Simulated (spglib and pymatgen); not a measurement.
KCeS$_{2}$ structure problem

A powder of KCeS$_{2}$ is trigonal.

Simulated powder pattern, Cu Kα, λ = 1.54184 Å (kinematic, ideal powder, no thermal factors, no anomalous dispersion; the 18 strongest lines at most, above 1 %, up to 2θ = 90°):

| 2θ (°) | I/Imax (%) |
|---|---|
| 12.08 | 57 |
| 24.30 | 13 |
| 24.60 | 21 |
| 25.60 | 29 |
| 29.27 | 100 |
| 31.77 | 6.2 |
| 37.72 | 15 |
| 41.05 | 35 |
| 42.69 | 35 |
| 44.53 | 14 |
| 48.28 | 7.7 |
| 49.73 | 11 |
| 52.13 | 7.5 |
| 52.61 | 18 |
| 60.72 | 10 |
| 67.63 | 13 |
| 69.98 | 15 |
| 77.05 | 10 |

What lattice and cell parameters give these lines?

Centring R, a = b = 4.236 Å, c = 21.975 Å, α = β = 90.00°, γ = 120.00°. Lines: 12.08° (0003), 24.30° (0006), 24.60° (1 0 -1 1), 25.60° (0 1 -1 2), 29.27° (1 0 -1 4), 31.77° (0 1 -1 5), 37.72° (1 0 -1 7), 41.05° (0 1 -1 8), 42.69° (1 1 -2 0), 44.53° (1 1 -2 3), 48.28° (1 0 -1 10), 49.73° (1 1 -2 6), 52.13° (0 1 -1 11), 52.61° (0 2 -2 4), 60.72° (2 0 -2 8), 67.63° (1 1 -2 12), 69.98° (2 1 -3 4), 77.05° (1 2 -3 8). The structure behind the pattern has space group R-3m, hexagonal axes (No. 166); the lines alone need not fix it.

Structure: Materials Project mp-7329, relaxed with DFT. Analysis: spglib and pymatgen, 0.01 Å.
